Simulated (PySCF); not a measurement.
Gas-phase reaction: GaH₂Cl + N₂H₂ + GaCl + 2 Cl → 2 GaCl₂NH₂

Computed with PySCF (xtb for GFN2) and rigid-rotor harmonic-oscillator thermochemistry at 1 bar. † marks an energy on the PBE0/def2-TZVP geometry and frequencies; other levels use their own. CCSD(T) freezes the core. 6-31G* has spherical d functions here. Open shells (unrestricted): Cl (multiplicity 2, electronic degeneracy 6); the rest are closed-shell singlets. GFN2 has no spin-polarisation term. Spin-orbit splitting is ignored; it lowers the true energy and changes the entropy of Cl. B3LYP is the form with VWN-RPA correlation. Ga: all electrons, no relativistic terms. GaH₂Cl, GaCl₂NH₂: computed as isolated molecules; such fragments, hydroxides, amides, oligomers or adducts are transient or little studied in the gas. CCSD(T) isn't extrapolated to the basis-set limit; its ΔH°(298 K) is -926.5 kJ in def2-SVP and -983.9 kJ in def2-TZVPP. The harmonic model lacks anharmonicity and excited electronic states, which grow with temperature; levels with a mode under 35 cm⁻¹ are left out. Soft modes under 120 cm⁻¹ make the harmonic entropy rough for GaCl₂NH₂. Warning, point group unlike the PBE0 one: GaCl₂NH₂ (B3LYP/6-31G*, GFN2-xTB).

```tsv
level	ΔE electronic, kJ	ΔH°(298 K), kJ	ΔS°(298 K), J/K	ΔG°(1400 K), kJ
B3LYP/6-31G*	-886	-858	-374	-354
CCSD(T)/def2-SVP†	-953	-927	-362	-440
GFN2-xTB	-992	-967	-360	-484
HF/def2-TZVP†	-850	-823	-362	-337
PBE0/def2-QZVP†	-1016	-989	-362	-503
PBE0/def2-TZVP	-1011	-984	-362	-498
```
ΔH° is lowest at PBE0/def2-QZVP† and highest at HF/def2-TZVP†. No reference value is set beside these.
